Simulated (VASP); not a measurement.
## Lattice of NiAsRh (Zaccariniite) across functionals and dispersion corrections

How close do the usual functionals, with and without dispersion, come to the cell of NiAsRh (Zaccariniite)? The levels: PBEsol, LDA, PBE, r2SCAN and PBEsol + D3(BJ). The start is a cell from a database of measured crystal structures.

Program: VASP 6.6.1. Level of theory: PBEsol, spin-polarised from a ferromagnetic start; plane waves and PAW (Ni, As, Rh_pv), in the first sound run; inputs show where later runs differ. Results are calculated unless marked as measured.

### Step 1. Starting point

Before any relaxation, the start is as follows. It takes space group P4/nmm (No. 129, tetragonal). The conventional cell has a = 3.550 Å, b = 3.550 Å, c = 6.157 Å, α = 90.00°, β = 90.00°, γ = 90.00°. Nearest to Ni lie 4 As at 2.35 Å and 4 Ni at 2.51 Å. As has 4 Ni at 2.35 Å and 5 Rh at 2.40 to 2.60 Å nearest. Nearest to Rh lie 5 As at 2.40 to 2.60 Å. Farther neighbours are not listed.

### Step 2. Relaxation with PBEsol

The start need not lie at this functional's minimum. ISIF = 3 frees volume, shape and positions, and EDIFFG sets the threshold on forces and stress at which the search stops. PBEsol restores the gradient expansion of exchange and is tuned for the cells of solids.

The input, INCAR:

```
SYSTEM = NiAsRh
PREC = Accurate
ENCUT = 520
EDIFF = 1E-06
NELM = 100
ISMEAR = -1
SIGMA = 0.05
LREAL = .FALSE.
ALGO = Normal
GGA = PS
NBANDS = 42
ISPIN = 2
MAGMOM = 1 1 0 0 0.6 0.6
LASPH = .TRUE.
LMAXMIX = 4
LORBIT = 11
LWAVE = .FALSE.
LCHARG = .FALSE.
KPAR = 2
IBRION = 2
NSW = 60
ISIF = 3
EDIFFG = -0.01
```

The input, POSCAR:

```
NiAsRh
1.0
    3.5498000000      0.0000000000      0.0000000000
    0.0000000000      3.5498000000      0.0000000000
    0.0000000000      0.0000000000      6.1573000000
Ni As Rh
2 2 2
Direct
    0.0000000000      0.0000000000      0.0000000000
    0.5000000000      0.5000000000      0.0000000000
    0.5000000000      0.0000000000      0.7508000000
    0.0000000000      0.5000000000      0.2492000000
    0.5000000000      0.0000000000      0.3604000000
    0.0000000000      0.5000000000      0.6396000000
```

The input, KPOINTS:

```
Automatic mesh
0
Gamma
6 6 3
0 0 0
```

PAW data sets: Ni, As and Rh_pv (PBE family, release 64).

On the command line:

```bash
$ mpirun -np 2 vasp_std
```

Log:

```text
[banner, memory and clock lines left out]
running    2 mpi-ranks, on    1 nodes
 distrk:  each k-point on    1 cores,    2 groups
 distr:  one band on    1 cores,    1 groups

 POSCAR found type information on POSCAR NiAsRh
 POSCAR found :  3 types and       6 ions
|                                                                             |
|               ----> ADVICE to this user running VASP <----                  |
|                                                                             |
|     You enforced a specific xc type in the INCAR file but a different       |
|     [... a line on the potential file left out ...]
|     I HOPE YOU KNOW WHAT YOU ARE DOING!                                     |
|                                                                             |

 LDA part: xc-table for (Slater+PW92), standard interpolation
 POSCAR, INCAR and KPOINTS ok, starting setup
 FFT: planning ... GRIDC
 FFT: planning ... GRID_SOFT
 FFT: planning ... GRID
 WAVECAR not read
 entering main loop
       N       E                     dE             d eps       ncg     rms          rms(c)
DAV:   1     0.606219766901E+03    0.60622E+03   -0.30214E+04  3552   0.168E+03
DAV:   2     0.177122109574E+01   -0.60445E+03   -0.57574E+03  3408   0.456E+02
DAV:   3    -0.425092960285E+02   -0.44281E+02   -0.41650E+02  3684   0.132E+02
DAV:   4    -0.437387881376E+02   -0.12295E+01   -0.12174E+01  3876   0.218E+01
DAV:   5    -0.437719141210E+02   -0.33126E-01   -0.33110E-01  4578   0.365E+00    0.242E+01
DAV:   6    -0.505971379864E+02   -0.68252E+01   -0.58039E+01  4124   0.118E+02    0.306E+01
DAV:   7    -0.415223894429E+02    0.90747E+01   -0.17584E+01  4140   0.793E+01    0.616E+00
DAV:   8    -0.414738576720E+02    0.48532E-01   -0.33494E+00  4666   0.153E+01    0.469E+00
DAV:   9    -0.414080116196E+02    0.65846E-01   -0.30922E-01  4000   0.445E+00    0.136E+00
DAV:  10    -0.413994726524E+02    0.85390E-02   -0.60702E-02  4572   0.368E+00    0.493E-01
DAV:  11    -0.413986885772E+02    0.78408E-03   -0.11232E-02  4568   0.144E+00    0.249E-01
DAV:  12    -0.413987114057E+02   -0.22829E-04   -0.10173E-03  4886   0.446E-01    0.126E-01
DAV:  13    -0.413986796914E+02    0.31714E-04   -0.14719E-04  4594   0.149E-01    0.578E-02
DAV:  14    -0.413986691103E+02    0.10581E-04   -0.18143E-05  4760   0.558E-02    0.231E-02
DAV:  15    -0.413986649108E+02    0.41995E-05   -0.69589E-06  4374   0.275E-02    0.593E-03
DAV:  16    -0.413986644382E+02    0.47267E-06   -0.10814E-06  1924   0.110E-02
   1 F= -.41398664E+02 E0= -.41394895E+02  d E =-.413987E+02  mag=     0.0000
 curvature:   0.00 expect dE= 0.000E+00 dE for cont linesearch  0.000E+00
 trial: gam= 0.00000 g(F)=  0.240E-01 g(S)=  0.127E-01 ort = 0.000E+00 (trialstep = 0.100E+01)
 search vector abs. value=  0.367E-01
 bond charge predicted
       N       E                     dE             d eps       ncg     rms          rms(c)
DAV:   1    -0.414676762965E+02   -0.69011E-01   -0.39623E+00  3496   0.174E+01    0.225E+00
DAV:   2    -0.414295985444E+02    0.38078E-01   -0.51027E-01  3704   0.672E+00    0.909E-01
DAV:   3    -0.414210169921E+02    0.85816E-02   -0.78050E-02  4052   0.421E+00    0.102E+00
DAV:   4    -0.414131956337E+02    0.78214E-02   -0.44697E-02  4654   0.323E+00    0.454E-01
DAV:   5    -0.414092373882E+02    0.39582E-02   -0.10362E-02  4548   0.105E+00    0.740E-02
DAV:   6    -0.414092590739E+02   -0.21686E-04   -0.69316E-04  3616   0.193E-01    0.474E-02
DAV:   7    -0.414092558641E+02    0.32098E-05   -0.62836E-05  4190   0.611E-02    0.122E-02
DAV:   8    -0.414092560347E+02   -0.17059E-06   -0.91147E-06  3726   0.262E-02
   2 F= -.41409256E+02 E0= -.41405307E+02  d E =-.105916E-01  mag=     0.0000
[...]
3 F= -.41411877E+02 E0= -.41407987E+02  d E =-.132124E-01  mag=    -0.0000
[...]
4 F= -.41411587E+02 E0= -.41407700E+02  d E =0.290012E-03  mag=     0.0000
[...]
5 F= -.41412374E+02 E0= -.41408486E+02  d E =-.497367E-03  mag=    -0.0000
[...]
6 F= -.41412373E+02 E0= -.41408485E+02  d E =-.495981E-03  mag=     0.0000
[...]
7 F= -.41412236E+02 E0= -.41408349E+02  d E =-.359504E-03  mag=     0.0000
[...]
8 F= -.41412372E+02 E0= -.41408483E+02  d E =-.495166E-03  mag=    -0.0000
 curvature:  -0.00 expect dE=-0.285E-07 dE for cont linesearch -0.116E-07
 ZBRENT: accuracy reached
 trial: gam=-0.07019 g(F)=  0.120E-04 g(S)=  0.377E-04 ort = 0.232E-03 (trialstep = 0.829E+00)
 search vector abs. value=  0.302E-04
 bond charge predicted
       N       E                     dE             d eps       ncg     rms          rms(c)
DAV:   1    -0.414123917650E+02   -0.19034E-04   -0.43226E-03  3656   0.667E-01    0.432E-02
DAV:   2    -0.414124046847E+02   -0.12920E-04   -0.48715E-04  3748   0.178E-01    0.223E-02
DAV:   3    -0.414123972692E+02    0.74156E-05   -0.29343E-05  4334   0.689E-02    0.190E-02
DAV:   4    -0.414123954549E+02    0.18142E-05   -0.31843E-05  3852   0.877E-02    0.153E-02
DAV:   5    -0.414123925700E+02    0.28849E-05   -0.92661E-06  3500   0.429E-02    0.196E-03
DAV:   6    -0.414123926053E+02   -0.35263E-07   -0.88521E-07  1728   0.590E-03
   9 F= -.41412393E+02 E0= -.41408509E+02  d E =-.206405E-04  mag=     0.0000
 trial-energy change:   -0.000021  1 .order   -0.000022   -0.000028   -0.000015
 step:   1.8781(harm=  1.8781)  dis= 0.00105  next Energy=   -41.412403 (dE=-0.314E-04)
 reached required accuracy - stopping structural energy minimisation
```

Elapsed: 2.7 min, on 2 MPI ranks of Intel Xeon 6975P-C (Granite Rapids), shared host; peak memory 0.55 GiB; 5.4 min of CPU time.

Lines that name or quote the potential files are left out of all logs, and their timing lines are given in words.

OUTCAR, selected parts (step 2):

```text
ion  position               nearest neighbor table
   1  0.000  0.000  0.000-   3 2.35   4 2.35   4 2.35   3 2.35   2 2.51   2 2.51   2 2.51   2 2.51
                             5 2.84   6 2.84   5 2.84   6 2.84
   2  0.500  0.500  0.000-   3 2.35   4 2.35   3 2.35   4 2.35   1 2.51   1 2.51   1 2.51   1 2.51
                             5 2.84   6 2.84   6 2.84   5 2.84
   3  0.500  0.000  0.751-   1 2.35   2 2.35   2 2.35   1 2.35   5 2.40   6 2.60   6 2.60   6 2.60
                             6 2.60
   4  0.000  0.500  0.249-   1 2.35   2 2.35   1 2.35   2 2.35   6 2.40   5 2.60   5 2.60   5 2.60
                             5 2.60
   5  0.500  0.000  0.360-   3 2.40   4 2.60   4 2.60   4 2.60   4 2.60   1 2.84   1 2.84   2 2.84
                             2 2.84   6 3.04   6 3.04   6 3.04   6 3.04
   6  0.000  0.500  0.640-   4 2.40   3 2.60   3 2.60   3 2.60   3 2.60   1 2.84   2 2.84   2 2.84
                             1 2.84   5 3.04   5 3.04   5 3.04   5 3.04

  LATTYP: Found a simple tetragonal cell.
 ALAT       =     3.5498000000
 C/A-ratio  =     1.7345484253

 Subroutine GETGRP returns: Found 16 space group operations
 (whereof  8 operations were pure point group operations)

The static configuration has the point symmetry D_2d.
 The point group associated with its full space group is D_4h.

 Found     20 irreducible k-points:

   k-points           NKPTS =     20   k-points in BZ     NKDIM =     20   number of bands    NBANDS=     42

   dimension x,y,z NGX =    28 NGY =   28 NGZ =   48
   dimension x,y,z NGXF=    56 NGYF=   56 NGZF=   96

   ENCUT  =  520.0 eV  38.22 Ry    6.18 a.u.   6.60  6.60 11.45*2*pi/ulx,y,z

   NELECT =      60.0000    total number of electrons

 k-points in reciprocal lattice and weights: Automatic mesh
   0.00000000  0.00000000  0.00000000       0.009
   0.16666667  0.00000000  0.00000000       0.037
   0.33333333  0.00000000  0.00000000       0.037
   0.50000000  0.00000000  0.00000000       0.019
   0.16666667  0.16666667  0.00000000       0.037
   0.33333333  0.16666667  0.00000000       0.074
   0.50000000  0.16666667  0.00000000       0.037
   0.33333333  0.33333333  0.00000000       0.037
   0.50000000  0.33333333  0.00000000       0.037
[...]
0.50000000  0.33333333  0.33333333       0.074
   0.50000000  0.50000000  0.33333333       0.019

 average (electrostatic) potential at core
       1 -80.8094       2 -80.8094       3 -44.8081       4 -44.8081       5 -71.5198
       6 -71.5198

 E-fermi :  10.6007

 spin component 1
 k-point     1 :       0.0000    0.0000    0.0000
  band No.  band energies     occupation
    ...
     27       9.4278      1.00000
     28       9.5211      1.00000
     29       9.5499      1.00000
     30       9.5499      1.00000
     31      10.1518      0.99987
     32      12.8968      0.00000
     33      13.1377      0.00000
     34      13.1377      0.00000
     35      14.4346      0.00000
     36      14.7814      0.00000
    ...

 k-point     2 :       0.1667    0.0000    0.0000
  band No.  band energies     occupation
    ...
     26       9.3337      1.00000
     27       9.3630      1.00000
     28       9.4935      1.00000
     29       9.5793      1.00000
     30       9.7597      1.00000
     31      10.8415      0.00804
     32      11.8147      0.00000
     33      13.2964      0.00000
     34      13.3453      0.00000
     35      14.5529      0.00000
    ...

 k-point     3 :       0.3333    0.0000    0.0000
  band No.  band energies     occupation
    ...
     26       9.1736      1.00000
     27       9.3938      1.00000
     28       9.4374      1.00000
     29       9.4561      1.00000
     30       9.7357      1.00000
     31      11.3982      0.00000
     32      11.6492      0.00000
     33      12.6300      0.00000
     34      13.8787      0.00000
     35      15.1467      0.00000
    ...

 k-point     4 :       0.5000    0.0000    0.0000
  band No.  band energies     occupation
    ...
     26       9.1081      1.00000
     27       9.2892      1.00000
     28       9.2892      1.00000
     29       9.6930      1.00000
     30       9.6930      1.00000
     31      11.1372      0.00002
     32      11.1372      0.00002
     33      13.9385      0.00000
     34      13.9385      0.00000
     35      15.6268      0.00000
    ...

 k-point     5 :       0.1667    0.1667    0.0000
  band No.  band energies     occupation
    ...
     27       9.3234      1.00000
     28       9.5894      1.00000
     29       9.6038      1.00000
     30      10.2165      0.99954
     31      10.2889      0.99805
     32      11.5861      0.00000
     33      12.8574      0.00000
     34      12.9123      0.00000
     35      15.7428      0.00000
     36      16.2875      0.00000
    ...

 k-point     6 :       0.3333    0.1667    0.0000
  band No.  band energies     occupation
    ...
     26       9.1761      1.00000
     27       9.3441      1.00000
     28       9.6080      1.00000
     29       9.7721      1.00000
     30       9.8176      1.00000
     31      11.2137      0.00000
     32      11.3765      0.00000
     33      12.0462      0.00000
     34      12.7298      0.00000
     35      16.2900      0.00000
    ...

  Total        0.0306966      0.0306966     -0.0165277      0.0000000      0.0000000      0.0000000
  in kB        0.6351090      0.6351090     -0.3419561      0.0000000      0.0000000      0.0000000
  external PRESSURE =       0.3094206 kB  Pullay stress =       0.0000000 kB

  energy-cutoff  :      520.00
  volume of cell :       77.44
      direct lattice vectors                 reciprocal lattice vectors
     3.558202141  0.000000000  0.000000000     0.281040807  0.000000000  0.000000000
     0.000000000  3.558202141  0.000000000     0.000000000  0.281040807  0.000000000
     0.000000000 -0.000000000  6.116333583     0.000000000 -0.000000000  0.163496642

 POSITION                                       TOTAL-FORCE (eV/Angst)
 -----------------------------------------------------------------------------------
      3.55820      0.00000      0.00000         0.000000      0.000000      0.000000
      1.77910      1.77910      0.00000        -0.000000     -0.000000      0.000000
      1.77910      3.55820      4.57583         0.000000      0.000000     -0.002797
      3.55820      1.77910      1.54050         0.000000     -0.000000      0.002797
      1.77910     -0.00000      2.21035        -0.000000      0.000000     -0.005023
      0.00000      1.77910      3.90598         0.000000     -0.000000      0.005023
 -----------------------------------------------------------------------------------
    total drift:                                0.000000      0.000000     -0.000000

  FREE ENERGIE OF THE ION-ELECTRON SYSTEM (eV)
  ---------------------------------------------------
  free  energy   TOTEN  =       -41.4123926053 eV

  energy  without entropy=      -41.4046251525  energy(sigma->0) =      -41.40850888

 reached required accuracy - stopping structural energy minimisation

 total charge
# of ion       s       p       d       tot
------------------------------------------
    1        0.441   0.575   8.526   9.542
    2        0.441   0.575   8.526   9.542
    3        1.171   1.519   0.151   2.842
    4        1.171   1.519   0.151   2.842
    5        0.286   6.239   7.345  13.871
    6        0.286   6.239   7.345  13.871
--------------------------------------------------
tot          3.797  16.667  32.045  52.509

 magnetization (x)
# of ion       s       p       d       tot
------------------------------------------
    1       -0.000  -0.000   0.000   0.000
    2       -0.000  -0.000   0.000   0.000
    3       -0.000  -0.000  -0.000  -0.000
    4       -0.000  -0.000  -0.000  -0.000
    5       -0.000   0.000   0.000   0.000
    6       -0.000   0.000   0.000   0.000
--------------------------------------------------
tot         -0.000  -0.000   0.000   0.000

[... 1 further part left out ...]
```

The moments of the start collapse, so the state is non-magnetic; other starts or orders were not tried. The k-mesh is coarse for a metal. The PAW data sets were made with PBE, which is usual practice but a small mismatch for other functionals. The run keeps the 16 symmetry operations of its start, so it cannot find a distortion of lower symmetry.

Step by step:

```tsv
step	energy less that of the first step (eV)	largest force (eV/Å)	pressure (GPa)	volume (Å³)
1	0.0000	0.4605	-0.57	77.59
2	-0.0106	0.1726	1.16	77.07
3	-0.0132	0.0307	0.64	77.22
4	-0.0129	0.0461	-0.74	77.74
5	-0.0137	0.0111	-0.03	77.44
6	-0.0137	0.0105	-0.03	77.44
7	-0.0136	0.0143	0.31	77.33
8	-0.0137	0.0111	0.05	77.43
9	-0.0137	0.0050	0.03	77.44
```

```tsv
conventional cell, symmetrised	before	after	change
a (Å)	3.550	3.558	+0.2 %
b (Å)	3.550	3.558	+0.2 %
c (Å)	6.157	6.116	-0.7 %
volume (Å³/atom)	12.93	12.91	-0.2 %
```

The atoms that moved most (Å, as changes of fractional coordinates times the final cell):

```tsv
atom	dx	dy	dz	length
As4	0.000	0.000	0.016	0.016
As3	0.000	0.000	-0.016	0.016
Rh5	0.000	0.000	0.006	0.006
Rh6	0.000	0.000	-0.006	0.006
```

Final coordinates:

```cif
data_structure
_symmetry_space_group_name_H-M 'P 1'
_symmetry_Int_Tables_number 1
_cell_length_a 3.5582
_cell_length_b 3.5582
_cell_length_c 6.1163
_cell_angle_alpha 90.000
_cell_angle_beta 90.000
_cell_angle_gamma 90.000
_cell_volume 77.44
loop_
_atom_site_label
_atom_site_type_symbol
_atom_site_fract_x
_atom_site_fract_y
_atom_site_fract_z
_atom_site_occupancy
Ni1 Ni 0.00000 0.00000 0.00000 1
Ni2 Ni 0.50000 0.50000 0.00000 1
As3 As 0.50000 0.00000 0.74813 1
As4 As 0.00000 0.50000 0.25187 1
Rh5 Rh 0.50000 0.00000 0.36139 1
Rh6 Rh 0.00000 0.50000 0.63861 1
```

This step gave:

| Quantity | Value |
| --- | --- |
| electrons | 60 |
| bands | 42 |
| irreducible k-points | 20 |
| symmetry operations | 16 |
| free energy (TOTEN) | -41.41 eV |
| energy at zero smearing | -41.41 eV |
| Fermi energy | 10.60 eV |
| pressure | 0.03094 GPa |
| metallic | yes |
| SCF cycles over all ionic steps | 69 |

The spin moment in the PAW sphere vanishes on all atoms.

It ends with a largest force of 0.005 eV/Å and a pressure of 0.03 GPa. The volume lies -0.2 % from that of the database's start, which holds the thermal and zero-point expansion of its experiment. The conventional cell has a = 3.558 and c = 6.116 Å.

(Part 1 of 3 ends here.)

[Lines on the potential files, build, host, timing and source positions are cut from VASP's logs without a mark.]

[Logs are printed without paths, hosts, clocks, repeated set-up lines and the standing remarks that a program may print on its own settings, such as how far it seeks lower states.]

[Hosts, paths, dates, database ids (printed as entryN), source tags and the programs' standing remarks are cut or masked in the printed files.]

[A measured line is paired with the nearest computed mode of its activity, which favours agreement.]

[In band tables of VASP the shares of atoms and orbitals are scaled to a sum of 1 inside the atoms' spheres.]
